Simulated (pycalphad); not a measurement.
## Effect of Al content in Cr-Al

Computed with pycalphad from the COST 507 light-alloy database (1999), at 1 atm. These are 1990s assessments: newer ones move some temperatures and phases. Phase fractions are per mole of atoms. Diffusion is slow at the low end, where real alloys seldom reach equilibrium.

Q: One of these alloys has its liquidus at 1324 °C, its solidus at 1170 °C, and holds AL8CR5_L 0.98, AL9CR4_L 0.02 at 527 °C. Which?
(A) Cr-45.55Al (wt.%)
(B) Cr-26.62Al (wt.%)
(C) Cr-11.85Al (wt.%)
(D) Cr-70.7Al (wt.%)

A: A, Cr-45.55Al (wt.%). The others: Cr-11.85Al (wt.%), liquidus 1836, solidus 1763; Cr-26.62Al (wt.%), liquidus 1641, solidus 1391; Cr-70.7Al (wt.%), liquidus 1099, solidus 941

Database names, with the compositions (at.%) that they take in these runs: AL8CR5_L: Al 62 Cr 38; AL9CR4_L: Al 69 Cr 31.
